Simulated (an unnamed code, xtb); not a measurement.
One start relaxed at several levels (xtb for GFN2-xTB, else the unnamed code in def2-TZVP with def2 ECPs; the unnamed code runs restricted): ReO3Cl, start shape: trigonal monopyramidal, Cl at the apex.

```xyz
5

Re    -0.1599    -0.3389    -0.3567
Cl     0.6396     1.3557     1.4270
O     -0.2653     1.1302    -1.7053
O     -1.7495    -0.7755     0.7705
O      1.5351    -1.3715    -0.1355
```
Charge 0, spin multiplicity 1.

Bonds are judged by distance (1.2 times the sum of covalent radii, 1.32 for bridging hydrogen, 1.5 where pieces are held stiffly; atoms across a flat four-ring of two O, N, S or halogen bridges, and doubly bridged s-block atoms, are not joined).

| level | first stationary point | lowering from it (kcal/mol) | final structure | point group | Cl–Re bonds (Å) | O–Re bonds (Å) | lowest mode (cm⁻¹) | rough cost (core-s, shared machine) |
|---|---|---|---|---|---|---|---|---|
| GFN2-xTB | minimum | 0.0 | same bonds, tetrahedral | C3v | 2.120 | 1.663 | 174 | - |
| PBE-D3(BJ) | minimum | 0.0 | same bonds, tetrahedral | C3v | [?] | [?] | [?] | 40 |

Problem. Estimate the withheld PBE-D3(BJ) entries.

Solution. 
- PBE-D3(BJ), Cl–Re bonds (Å): 2.243
- PBE-D3(BJ), O–Re bonds (Å): 1.715
- PBE-D3(BJ), lowest mode (cm⁻¹): 185

Spin–orbit coupling is left out, which matters for heavy atoms.
